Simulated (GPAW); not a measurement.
**S/Rh(111) in an electric field**

How does S/Rh(111) screen a perpendicular field?

Calculated with GPAW 26.7.0; GPAW, PAW setups; slab in vacuum, relaxation, in the first sound run; inputs show where later runs differ.

### Step 1. Starting point

The cell holds 5 atoms: 4 Rh and 1 S. Cell: a = 2.687 Å, b = 2.687 Å, c = 24.660 Å, α = 90.0°, β = 90.0°, γ = 60.0°. Vacuum lies along c.

### Step 2. Relaxation

The atoms are relaxed first, since the surface dipole, and with it the work function, follows the positions of the outer layers. The lowest 2 atoms are held at bulk positions and keep their forces.

Contents of run.py:

```python
import json
import numpy as np
from ase import Atoms
from ase.constraints import FixAtoms
from ase.optimize import BFGS
from gpaw import GPAW, PW

slab = Atoms(
    ['Rh', 'Rh', 'Rh', 'Rh', 'S'],
    positions=[
        [0.00000, 0.00000, 8.00000],
        [1.34350, 0.77567, 10.19393],
        [2.68701, 1.55134, 12.38786],
        [0.00000, 0.00000, 14.58179],
        [1.34350, 0.77567, 16.66015]],
    cell=[[2.68701, 0.0, 0.0], [1.3435, 2.32702, 0.0], [0.0, 0.0, 24.66015]],
    pbc=[True, True, False])

slab.calc = GPAW(mode=PW(400), xc='PBE', kpts={'size': (13, 13, 1), 'gamma': True},
                 occupations={'name': 'fermi-dirac', 'width': 0.1}, nbands='160%',
                 convergence={'density': 1e-05}, maxiter=200,
                 poissonsolver={'dipolelayer': 'xy'},
                 symmetry={'tolerance': 1e-3, 'extra_ids': [1, 1, 0, 0, 0]}, txt='slab.txt')
result = {}
slab.set_constraint(FixAtoms([0, 1]))
path = []
opt = BFGS(slab, maxstep=0.2)
opt.attach(lambda: path.append((slab.get_potential_energy(), slab.positions.tolist(), slab.get_forces().tolist())))
result['relaxed'] = bool(opt.run(fmax=0.03, steps=40))
result['path'] = path
energy = slab.get_potential_energy()
fermi = slab.calc.get_fermi_level()
v = slab.calc.get_electrostatic_potential().mean((0, 1)) - fermi
n = slab.calc.get_pseudo_density().mean((0, 1))
L = slab.cell[2, 2]
z = np.arange(len(v)) * L / len(v)
low, high = slab.positions[:, 2].min(), slab.positions[:, 2].max()
below, above = np.interp([low - 5.8, high + 5.8], z, v)
slopes = [np.interp(x, z, np.gradient(v, z)) for x in (low - 5.8, high + 5.8)]
eps = np.array([[slab.calc.get_eigenvalues(k, s) for k in range(len(slab.calc.get_ibz_k_points()))]
                for s in range(slab.calc.get_number_of_spins())]) - fermi
top, bottom = eps[eps < 0].max(), eps[eps > 0].min()
dipole = slab.get_dipole_moment()[2]
print(f'energy {energy:.4f} eV, Fermi level {fermi:.4f} eV, dipole {dipole:.5f} e A')
print(f'potential 5.8 A off the faces, from the Fermi level: lower {below:.4f} eV, upper {above:.4f} eV')
print(f'slope of the potential there: lower {slopes[0]:.5f}, upper {slopes[1]:.5f} eV/A')
print(f'nearest levels on the mesh: {top:.4f} and {bottom:.4f} eV')
print('magnetic moment', round(slab.get_magnetic_moment(), 3))
result.update(energy=energy, fermi=fermi, dipole=dipole, below=below, above=above, slopes=slopes, edges=[top, bottom],
              z=z.tolist(), v=v.tolist(), n=n.tolist(), positions=slab.positions.tolist(),
              forces=slab.get_forces(apply_constraint=False).tolist(), moments=slab.get_magnetic_moments().tolist())
json.dump(result, open('result.json', 'w'))
```

Started as:

```
> OMP_NUM_THREADS=1 OPENBLAS_NUM_THREADS=1 python run.py
```

What it wrote:

```text
Step          Energy          fmax
BFGS:    0      -31.779018        1.483594
BFGS:    1      -31.823474        1.297284
BFGS:    2      -31.910957        1.051831
BFGS:    3      -31.952384        0.313612
BFGS:    4      -31.958275        0.239808
BFGS:    5      -31.959551        0.201235
BFGS:    6      -31.960692        0.121262
BFGS:    7      -31.961422        0.034276
BFGS:    8      -31.961495        0.012508
energy -31.8536 eV, Fermi level 2.5394 eV, dipole 0.02127 e A
potential 5.8 A off the faces, from the Fermi level: lower 5.1034 eV, upper 4.4908 eV
slope of the potential there: lower 0.00010, upper 0.00012 eV/A
nearest levels on the mesh: -0.0327 and 0.0355 eV
magnetic moment 0.0
```

Run time: 18 min. Hardware: 1 thread of Arm Neoverse V1, shared host; peak memory 0.23 GiB.

Relaxation path:

| step | energy less that of the first step (eV) | largest force (eV/Å) |
| --- | --- | --- |
| 1 | 0.0000 | 1.4836 |
| 2 | -0.0454 | 1.2973 |
| 3 | -0.1376 | 1.0518 |
| 4 | -0.1778 | 0.3136 |
| 5 | -0.1840 | 0.2398 |
| 6 | -0.1852 | 0.2012 |
| 7 | -0.1860 | 0.1213 |
| 8 | -0.1863 | 0.0343 |
| 9 | -0.1863 | 0.0125 |

The atoms that moved most (Å):

| atom | dx | dy | dz | length |
| --- | --- | --- | --- | --- |
| Rh4 | 0.000 | 0.000 | 0.138 | 0.138 |
| S5 | 0.000 | 0.000 | -0.110 | 0.110 |
| Rh3 | 0.000 | 0.000 | 0.018 | 0.018 |

The relaxed structure:

```
Rh S
1.0
     2.68701    0.00000    0.00000
     1.34350    2.32702    0.00000
     0.00000    0.00000   24.66015
Rh S
4 1
Direct
  0.00000 0.00000 0.32441
  0.33333 0.33333 0.41338
  0.66667 0.66667 0.50308
  0.00000 0.00000 0.59689
  0.33333 0.33333 0.67112
```

This step gave:

```yaml
dipole_along_the_normal: 0.02127 e·Å
levels_nearest_the_fermi_level_on_the_mesh: -0.03272, 0.03546 eV from the Fermi level
upper_work_function: 4.491 eV
lower_work_function: 5.103 eV
```

The electrostatic potential energy of an electron (without an applied field's), less the Fermi level, planar mean by z:

| z (Å) | electrostatic potential energy of an electron (without an applied field's), less the Fermi level, planar mean (eV) |
| --- | --- |
| 0.0 | 4.80 |
| 0.5 | 5.10 |
| 1.0 | 5.10 |
| 1.5 | 5.10 |
| 2.0 | 5.10 |
| 2.5 | 5.10 |
| 3.0 | 5.10 |
| 3.5 | 5.10 |
| 4.0 | 5.10 |
| 4.5 | 5.10 |
| 5.0 | 5.08 |
| 5.5 | 5.02 |
| 6.0 | 4.79 |
| 6.5 | 3.94 |
| 7.0 | 0.637 |
| 7.5 | -11.4 |
| 8.0 | -25.8 |
| 8.5 | -11.7 |
| 9.0 | -0.921 |
| 9.5 | -5.87 |
| 10.0 | -23.1 |
| 10.5 | -19.5 |
| 11.0 | -3.33 |
| 11.5 | -1.79 |
| 12.0 | -15.5 |
| 12.5 | -25.2 |
| 13.0 | -8.57 |
| 13.5 | -0.0446 |
| 14.0 | -5.18 |
| 14.5 | -22.6 |
| 15.0 | -21.0 |
| 15.5 | -5.77 |
| 16.0 | -9.00 |
| 16.5 | -28.4 |
| 17.0 | -11.2 |
| 17.5 | 1.07 |
| 18.0 | 3.82 |
| 18.5 | 4.36 |
| 19.0 | 4.46 |
| 19.5 | 4.48 |
| 20.0 | 4.49 |
| 20.5 | 4.49 |
| 21.0 | 4.49 |
| 21.5 | 4.49 |
| 22.0 | 4.49 |
| 22.5 | 4.49 |
| 23.0 | 4.49 |
| 23.5 | 4.49 |
| 24.0 | 4.49 |
| 24.5 | 4.66 |

Table of pseudo valence density, planar mean by z:

| z (Å) | pseudo valence density, planar mean (e/Å³) |
| --- | --- |
| 4.5 | 2.3e-4 |
| 5.0 | 8.8e-4 |
| 5.5 | 0.00324 |
| 6.0 | 0.0123 |
| 6.5 | 0.0474 |
| 7.0 | 0.194 |
| 7.5 | 0.913 |
| 8.0 | 2.56 |
| 8.5 | 0.925 |
| 9.0 | 0.343 |
| 9.5 | 0.533 |
| 10.0 | 2.09 |
| 10.5 | 1.62 |
| 11.0 | 0.427 |
| 11.5 | 0.358 |
| 12.0 | 1.23 |
| 12.5 | 2.40 |
| 13.0 | 0.676 |
| 13.5 | 0.285 |
| 14.0 | 0.481 |
| 14.5 | 1.99 |
| 15.0 | 1.74 |
| 15.5 | 0.534 |
| 16.0 | 0.552 |
| 16.5 | 0.532 |
| 17.0 | 0.522 |
| 17.5 | 0.191 |
| 18.0 | 0.0414 |
| 18.5 | 0.00758 |
| 19.0 | 0.00157 |
| 19.5 | 3.1e-4 |
| 20.0 | 6.6e-5 |

The relaxation lowered the energy of the cell by 0.186 eV (energies extrapolated to zero smearing; the optimiser's log prints free energies). The largest force left on a free atom is 0.013 eV/Å.

### Step 3. Plane waves, PBE

With the geometry fixed, the planar mean of the potential gives the vacuum level on each side.

This step: GPAW, PAW setups; slab in vacuum (GPAW 26.7.0).

Changes to run.py since step 2:

```diff
@@ -3,4 +3,2 @@
 from ase import Atoms
-from ase.constraints import FixAtoms
-from ase.optimize import BFGS
 from gpaw import GPAW, PW
@@ -12,5 +10,5 @@
         [1.34350, 0.77567, 10.19393],
-        [2.68701, 1.55134, 12.38786],
-        [0.00000, 0.00000, 14.58179],
-        [1.34350, 0.77567, 16.66015]],
+        [2.68701, 1.55134, 12.40597],
+        [-0.00000, 0.00000, 14.71940],
+        [1.34350, 0.77567, 16.54996]],
     cell=[[2.68701, 0.0, 0.0], [1.3435, 2.32702, 0.0], [0.0, 0.0, 24.66015]],
@@ -22,10 +20,4 @@
                  poissonsolver={'dipolelayer': 'xy'},
-                 symmetry={'tolerance': 1e-3, 'extra_ids': [1, 1, 0, 0, 0]}, txt='slab.txt')
+                 symmetry={'tolerance': 1e-3}, txt='slab.txt')
 result = {}
-slab.set_constraint(FixAtoms([0, 1]))
-path = []
-opt = BFGS(slab, maxstep=0.2)
-opt.attach(lambda: path.append((slab.get_potential_energy(), slab.positions.tolist(), slab.get_forces().tolist())))
-result['relaxed'] = bool(opt.run(fmax=0.03, steps=40))
-result['path'] = path
 energy = slab.get_potential_energy()
```

What it wrote:

```text
energy -31.8536 eV, Fermi level 2.5394 eV, dipole 0.02105 e A
potential 5.8 A off the faces, from the Fermi level: lower 5.1032 eV, upper 4.4909 eV
slope of the potential there: lower 0.00014, upper 0.00008 eV/A
nearest levels on the mesh: -0.0327 and 0.0355 eV
magnetic moment 0.0
```

Elapsed: 2.5 min, on 1 thread; peak memory 0.22 GiB.

This step gave:

* dipole along the normal: 0.02105 e·Å
* levels nearest the Fermi level on the mesh: -0.03270, 0.03546 eV from the Fermi level

Electrostatic potential energy of an electron (without an applied field's), less the Fermi level, planar mean against z:

z (Å), electrostatic potential energy of an electron (without an applied field's), less the Fermi level, planar mean (eV) and a bar from the least value:
```
      0.0        4.8 ##############################
      0.5        5.1 ##############################
      1.0        5.1 ##############################
      1.5        5.1 ##############################
      2.0        5.1 ##############################
      2.5        5.1 ##############################
      3.0        5.1 ##############################
      3.5        5.1 ##############################
      4.0        5.1 ##############################
      4.5        5.1 ##############################
      5.0        5.1 ##############################
      5.5        5.0 ##############################
      6.0        4.8 ##############################
      6.5        3.9 #############################
      7.0        0.6 ##########################
      7.5      -11.4 ###############
      8.0      -25.8 ##
      8.5      -11.7 ###############
      9.0       -0.9 #########################
      9.5       -5.9 ####################
     10.0      -23.1 #####
     10.5      -19.5 ########
     11.0       -3.3 ######################
     11.5       -1.8 ########################
     12.0      -15.5 ############
     12.5      -25.2 ###
     13.0       -8.6 ##################
     13.5        0.0 #########################
     14.0       -5.2 #####################
     14.5      -22.6 #####
     15.0      -21.0 #######
     15.5       -5.8 ####################
     16.0       -9.0 #################
     16.5      -28.4 
     17.0      -11.2 ###############
     17.5        1.1 ##########################
     18.0        3.8 #############################
     18.5        4.4 #############################
     19.0        4.5 #############################
     19.5        4.5 #############################
     20.0        4.5 #############################
     20.5        4.5 #############################
     21.0        4.5 #############################
     21.5        4.5 #############################
     22.0        4.5 #############################
     22.5        4.5 #############################
     23.0        4.5 #############################
     23.5        4.5 #############################
     24.0        4.5 #############################
     24.5        4.7 ##############################
```

Pseudo valence density, planar mean against z:

(Unchanged from step 2.)

The potential is flat to 1.4e-4 eV/Å where it is read, so the vacuum is wide enough.

### Step 4. In a field

A uniform field along the normal polarises the slab; the atoms stay fixed, so this is the electronic response alone.

Changes to run.py since step 3:

```diff
@@ -4,2 +4,3 @@
 from gpaw import GPAW, PW
+from gpaw.external import ConstantElectricField
 
@@ -20,2 +21,3 @@
                  poissonsolver={'dipolelayer': 'xy'},
+                 external=ConstantElectricField(-0.2, [0, 0, 1]),
                  symmetry={'tolerance': 1e-3}, txt='slab.txt')
```

What it wrote:

```text
energy -31.8574 eV, Fermi level 2.5729 eV, dipole -0.05724 e A
potential 5.8 A off the faces, from the Fermi level: lower 3.9083 eV, upper 5.5642 eV
slope of the potential there: lower -0.00011, upper 0.00017 eV/A
nearest levels on the mesh: -0.0329 and 0.0359 eV
magnetic moment 0.0
```

Elapsed: 11 min, on 1 thread; peak memory 0.46 GiB.

This step gave:

- dipole along the normal: -0.05724 e·Å
- levels nearest the Fermi level on the mesh: -0.03290, 0.03585 eV from the Fermi level
- potential below the slab, the applied field's own ramp left out: 3.908 eV from the Fermi level
- potential above the slab, the applied field's own ramp left out: 5.564 eV from the Fermi level

The electrostatic potential energy of an electron (without an applied field's), less the Fermi level, planar mean by z:

z (Å), electrostatic potential energy of an electron (without an applied field's), less the Fermi level, planar mean (eV) and a bar from the least value:
```
      0.0        4.7 #############################
      0.5        3.9 ############################
      1.0        3.9 ############################
      1.5        3.9 ############################
      2.0        3.9 ############################
      2.5        3.9 ############################
      3.0        3.9 ############################
      3.5        3.9 ############################
      4.0        3.9 ############################
      4.5        3.9 ############################
      5.0        3.9 ############################
      5.5        3.8 ############################
      6.0        3.6 ############################
      6.5        2.8 ###########################
      7.0       -0.4 #########################
      7.5      -12.4 ##############
      8.0      -26.6 #
      8.5      -12.4 ##############
      9.0       -1.6 ########################
      9.5       -6.4 ###################
     10.0      -23.6 ####
     10.5      -19.8 #######
     11.0       -3.6 ######################
     11.5       -2.0 #######################
     12.0      -15.6 ###########
     12.5      -25.1 ##
     13.0       -8.4 #################
     13.5        0.2 #########################
     14.0       -4.8 #####################
     14.5      -22.2 #####
     15.0      -20.5 ######
     15.5       -5.1 ####################
     16.0       -8.3 #################
     16.5      -27.5 
     17.0      -10.2 ################
     17.5        2.1 ###########################
     18.0        4.9 #############################
     18.5        5.4 ##############################
     19.0        5.5 ##############################
     19.5        5.6 ##############################
     20.0        5.6 ##############################
     20.5        5.6 ##############################
     21.0        5.6 ##############################
     21.5        5.6 ##############################
     22.0        5.6 ##############################
     22.5        5.6 ##############################
     23.0        5.6 ##############################
     23.5        5.6 ##############################
     24.0        5.6 ##############################
     24.5        5.1 ##############################
```

The dipole is now -0.0572 e Å, against 0.021 in the run without a field.

### Step 5. Field on

Changes to run.py since step 4:

```diff
@@ -21,3 +21,3 @@
                  poissonsolver={'dipolelayer': 'xy'},
-                 external=ConstantElectricField(-0.2, [0, 0, 1]),
+                 external=ConstantElectricField(-0.1, [0, 0, 1]),
                  symmetry={'tolerance': 1e-3}, txt='slab.txt')
```

What it wrote:

```text
energy -31.8536 eV, Fermi level 2.5560 eV, dipole -0.01810 e A
potential 5.8 A off the faces, from the Fermi level: lower 4.5047 eV, upper 5.0281 eV
slope of the potential there: lower -0.00001, upper 0.00009 eV/A
nearest levels on the mesh: -0.0326 and 0.0357 eV
magnetic moment 0.0
```

Elapsed: 8 min, on 1 thread; peak memory 0.46 GiB.

Numbers from this step:

```
dipole along the normal                                         : -0.01810 e·Å
levels nearest the Fermi level on the mesh                      : -0.03259, 0.03568 eV from the Fermi level
potential below the slab, the applied field's own ramp left out : 4.505 eV from the Fermi level
potential above the slab, the applied field's own ramp left out : 5.028 eV from the Fermi level
```

The electrostatic potential energy of an electron (without an applied field's), less the Fermi level, planar mean oscillates, so the rows of the table below give means over windows of 2.26 Å about each position, cut where the curve ends. Its maxima inside the range that stand out by 2 % of the span (Å: eV): 9.0: -1.01, 11.3: -0.752, 13.6: 0.223, 15.7: -4.10. Its minima: 8.0: -26.3, 10.2: -26.4, 12.4: -26.0, 14.7: -26.2, 16.5: -28.7.

Table of electrostatic potential energy of an electron (without an applied field's), less the Fermi level, planar mean by z; means over each step:

| z (Å) | electrostatic potential energy of an electron (without an applied field's), less the Fermi level, planar mean (eV) |
| --- | --- |
| 1.13 | 4.53 |
| 3.39 | 4.50 |
| 5.65 | 4.11 |
| 7.91 | -11.3 |
| 10.17 | -11.7 |
| 12.43 | -11.3 |
| 14.69 | -12.0 |
| 16.95 | -9.26 |
| 19.21 | 4.95 |
| 21.47 | 5.03 |
| 23.73 | 5.02 |

The dipole is now -0.0181 e Å, against 0.021 in the run without a field.

### Step 6. Field on

Changes to run.py since step 5:

```diff
@@ -21,3 +21,3 @@
                  poissonsolver={'dipolelayer': 'xy'},
-                 external=ConstantElectricField(-0.1, [0, 0, 1]),
+                 external=ConstantElectricField(-0.05, [0, 0, 1]),
                  symmetry={'tolerance': 1e-3}, txt='slab.txt')
```

What it wrote:

```text
energy -31.8531 eV, Fermi level 2.5478 eV, dipole 0.00152 e A
potential 5.8 A off the faces, from the Fermi level: lower 4.8039 eV, upper 4.7593 eV
slope of the potential there: lower 0.00005, upper 0.00013 eV/A
nearest levels on the mesh: -0.0327 and 0.0355 eV
magnetic moment 0.0
```

Wall time 9.3 min (1 thread); peak memory 0.46 GiB.

The electrostatic potential energy of an electron (without an applied field's), less the Fermi level, planar mean oscillates, so the rows of the table below give means over windows of 2.26 Å about each position, cut where the curve ends. Its maxima inside the range that stand out by 2 % of the span (Å: eV): 9.0: -0.842, 11.3: -0.700, 13.6: 0.161, 15.7: -4.27. Its minima: 8.0: -26.1, 10.2: -26.3, 12.4: -26.0, 14.7: -26.3, 16.5: -28.9.

The electrostatic potential energy of an electron (without an applied field's), less the Fermi level, planar mean by z; means over each step:

| z (Å) | electrostatic potential energy of an electron (without an applied field's), less the Fermi level, planar mean (eV) |
| --- | --- |
| 1.13 | 4.80 |
| 3.39 | 4.80 |
| 5.65 | 4.40 |
| 7.91 | -11.1 |
| 10.17 | -11.6 |
| 12.43 | -11.3 |
| 14.69 | -12.1 |
| 16.95 | -9.49 |
| 19.21 | 4.69 |
| 21.47 | 4.76 |
| 23.73 | 4.76 |

### Step 7. Field on

Changes to run.py since step 6:

```diff
@@ -21,3 +21,3 @@
                  poissonsolver={'dipolelayer': 'xy'},
-                 external=ConstantElectricField(-0.05, [0, 0, 1]),
+                 external=ConstantElectricField(0.05, [0, 0, 1]),
                  symmetry={'tolerance': 1e-3}, txt='slab.txt')
```

What it wrote:

```text
energy -31.8552 eV, Fermi level 2.5304 eV, dipole 0.04076 e A
potential 5.8 A off the faces, from the Fermi level: lower 5.4037 eV, upper 4.2234 eV
slope of the potential there: lower 0.00016, upper 0.00012 eV/A
nearest levels on the mesh: -0.0327 and 0.0354 eV
magnetic moment 0.0
```

Elapsed: 9.8 min, on 1 thread; peak memory 0.46 GiB.

The electrostatic potential energy of an electron (without an applied field's), less the Fermi level, planar mean oscillates, so the rows of the table below give means over windows of 2.26 Å about each position, cut where the curve ends. Its maxima inside the range that stand out by 2 % of the span (Å: eV): 9.0: -0.513, 11.3: -0.598, 13.6: 0.0376, 15.7: -4.61. Its minima: 8.0: -25.6, 10.2: -26.1, 12.4: -26.0, 14.7: -26.6, 16.5: -29.3.

Table of electrostatic potential energy of an electron (without an applied field's), less the Fermi level, planar mean by z; means over each step:

| z (Å) | electrostatic potential energy of an electron (without an applied field's), less the Fermi level, planar mean (eV) |
| --- | --- |
| 1.13 | 5.36 |
| 3.39 | 5.40 |
| 5.65 | 4.99 |
| 7.91 | -10.6 |
| 10.17 | -11.4 |
| 12.43 | -11.3 |
| 14.69 | -12.3 |
| 16.95 | -9.94 |
| 19.21 | 4.15 |
| 21.47 | 4.22 |
| 23.73 | 4.25 |

(Continued in part 2 of 2.)

[Logs are printed without paths, hosts, clocks, repeated set-up lines and the standing remarks that a program may print on its own settings, such as how far it seeks lower states.]

[Hosts, paths, dates, database ids (printed as entryN), source tags and the programs' standing remarks are cut or masked in the printed files.]
